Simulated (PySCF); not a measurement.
Gas-phase reaction: AlH + AlH3.NH3 = Al2H6 + NH

Computed with PySCF and rigid-rotor harmonic-oscillator thermochemistry at 1 bar. † marks an energy on the PBE0/def2-TZVP geometry and frequencies; other levels use their own. MP2 and CCSD(T) freeze the core. 6-31G* has spherical d functions here. Open shells (unrestricted): NH (multiplicity 3); the rest are closed-shell singlets. B3LYP is the form with VWN-RPA correlation. Adducts (AlH3.NH3) have no counterpoise correction, and HF, PBE, BLYP, B3LYP and PBE0 lack dispersion. AlH3.NH3, Al2H6: computed as isolated molecules; such fragments, hydroxides, amides, oligomers or adducts are transient or little studied in the gas. MP2 isn't extrapolated to the basis-set limit. CCSD(T) isn't extrapolated to the basis-set limit.

```
level               ΔH°(298 K), kJ
------------------  --------------
B3LYP/6-31G*                     …
CCSD(T)/def2-SVP†              235
HF/6-31G*                        …
HF/def2-TZVP†                    …
MP2/def2-SVP†                    …
PBE/def2-SVP                   269
PBE/def2-TZVP†                 258
PBE0/def2-SVP†                 248
ωB97M-V/def2-TZVP†             256
ωB97X-V/def2-TZVP†             237
```

**Question.** Complete the blanks.

**Answer.** 
- B3LYP/6-31G*, ΔH°(298 K), kJ: 251
- HF/6-31G*, ΔH°(298 K), kJ: 102
- HF/def2-TZVP†, ΔH°(298 K), kJ: 100
- MP2/def2-SVP†, ΔH°(298 K), kJ: 249
